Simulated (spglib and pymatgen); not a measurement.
**AlCu3 in Pmmn**

Space group Pmmn, origin choice 1 (No. 59); a = 4.1725 Å, b = 5.1070 Å, c = 4.5117 Å, α = 90.00°, β = 90.00°, γ = 90.00°

```csv
atom,site,symmetry,x,y,z
Al,2a,mm2,0.0000,0.0000,0.6611
Cu,2b,mm2,0.5000,0.0000,0.3373
Cu,4e,m..,0.0000,0.2509,0.1601
```

In the conventional cell, repeated periodically, the Cu atom at (0.5000, 0.0000, 0.3373) of the first cell is removed; no atom relaxes.

Q: What space group results, and how do the sites split?

A: Orthorhombic, point group mm2 (order 4, from 8), Pearson symbol oP7. (No energy is implied.) Sites in one of the equivalent settings:

Space group Pmm2 (No. 25); a = 4.1725 Å, b = 5.1070 Å, c = 4.5117 Å, α = 90.00°, β = 90.00°, γ = 90.00°

```
atom  site  symmetry       x       y       z
----  ----  --------  ------  ------  ------
Al      1a       mm2  0.0000  0.0000  0.6611
Al      1d       mm2  0.5000  0.5000  0.3389
Cu      1b       mm2  0.0000  0.5000  0.6627
Cu      2g       m..  0.0000  0.2509  0.1601
Cu      2h       m..  0.5000  0.2491  0.8399
```

The structure is the DFT-relaxed one (GGA, GGA+U or r2SCAN) of Materials Project entry mp-12802. By spglib and pymatgen, symprec 0.01 Å.
